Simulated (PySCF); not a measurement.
Gas-phase reaction: Sn2O2 + H2O2 ⇌ 2 SnO2 + H2

Energies from PySCF, thermal terms from the rigid-rotor harmonic-oscillator model, ideal gas at 1 bar. † marks an energy on the PBE0/def2-TZVP geometry and frequencies; other levels use their own. All species are closed-shell singlets. Sn: scalar-relativistic def2 core potential, no spin-orbit coupling. Sn2O2, SnO2: computed as isolated molecules; such fragments, hydroxides, amides, oligomers or adducts are transient or little studied in the gas.

HF/def2-TZVP† gives ΔH°(298 K) = 616 kJ.

Problem. What do PBE/def2-SVP, PBE0/def2-QZVP†, PBE0/def2-SVP† give?

Solution. PBE/def2-SVP: 465 kJ; PBE0/def2-QZVP†: 482 kJ; PBE0/def2-SVP†: 572 kJ. For scale, ΔH°(298 K) is 616 kJ at this level, 510 kJ at ωB97M-V/def2-TZVP†, and runs from 363 to 616 kJ over the 18 levels computed.
